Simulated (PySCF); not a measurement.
Gas-phase reaction: ZrCl₃OH + 2 H + O → ZrO₂ + 3 HCl

Computed with PySCF (xtb for GFN2) and rigid-rotor harmonic-oscillator thermochemistry at 1 bar. † marks an energy on the PBE0/def2-TZVP geometry and frequencies; other levels use their own. MP2 and CCSD(T) freeze the core. Open shells (unrestricted): H (multiplicity 2), O (multiplicity 3); the rest are closed-shell singlets. GFN2 has no spin-polarisation term. Spin-orbit splitting is ignored; it lowers the true energy and changes the entropy of O. B3LYP is the form with VWN-RPA correlation. Zr: scalar-relativistic def2 core potential, no spin-orbit coupling. ZrCl₃OH: computed as isolated molecules; such fragments, hydroxides, amides, oligomers or adducts are transient or little studied in the gas. MP2 isn't extrapolated to the basis-set limit. CCSD(T) isn't extrapolated to the basis-set limit. Warning, large T1 diagnostic: ZrO₂ (CCSD(T)/def2-TZVPP†).

```
level                ΔH°(298 K), kJ
-------------------  --------------
B3LYP/def2-TZVP†               -235
CCSD(T)/def2-TZVPP†               …
GFN2-xTB                          …
HF/def2-TZVP†                     …
M06-2X/def2-TZVP†              -180
MP2/def2-SVP†                  -199
MP2/def2-TZVPP†                -265
PBE/def2-TZVP†                 -281
PBE0/def2-TZVP                 -198
r2SCAN/def2-TZVP†                 …
ωB97M-V/def2-TZVP†             -198
```

Fill in the missing entries.


- CCSD(T)/def2-TZVPP†, ΔH°(298 K), kJ: -212
- GFN2-xTB, ΔH°(298 K), kJ: -336
- HF/def2-TZVP†, ΔH°(298 K), kJ: 207
- r2SCAN/def2-TZVP†, ΔH°(298 K), kJ: -211
